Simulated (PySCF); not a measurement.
Gas-phase reaction: SiH2 + 5 (CH3)2Si → 6 CH3SiH2 + C4H2

Energies from PySCF, thermal terms from the rigid-rotor harmonic-oscillator model, ideal gas at 1 bar. † marks an energy on the PBE0/def2-TZVP geometry and frequencies; other levels use their own. 6-31G* has spherical d functions here. Open shells (unrestricted): CH3SiH2 (multiplicity 2); the rest are closed-shell singlets. B3LYP is the form with VWN-RPA correlation. No R ln 2 is added for the mirror-image form of (CH3)2Si. (CH3)2Si, CH3SiH2: computed as isolated molecules; such fragments, hydroxides, amides, oligomers or adducts are transient or little studied in the gas. The harmonic model lacks anharmonicity and excited electronic states, which grow with temperature; levels with a mode under 35 cm⁻¹ are left out. Internal rotation in (CH3)2Si, CH3SiH2 is treated as a harmonic vibration of one conformer, which makes the entropy rough.

ΔH° and ΔS° at 298 K: B3LYP/6-31G* 284 kJ, 147 J/K; B3LYP/def2-TZVP† 252 kJ, 162 J/K; BLYP/def2-TZVP† 241 kJ, 162 J/K.

Task: With the heat capacities included, give log10 K (1 bar) at 600, 800, 1600, 2000, 2500 K from B3LYP/6-31G*, B3LYP/def2-TZVP†, BLYP/def2-TZVP†.

Result: 
| T (K) | B3LYP/6-31G* | B3LYP/def2-TZVP† | BLYP/def2-TZVP† |
|---|---|---|---|
| 600 | -17.0 | -13.5 | -12.5 |
| 800 | -10.8 | -7.9 | -7.2 |
| 1600 | -1.3 | 0.4 | 0.8 |
| 2000 | 0.6 | 2.1 | 2.4 |
| 2500 | 2.1 | 3.5 | 3.7 |
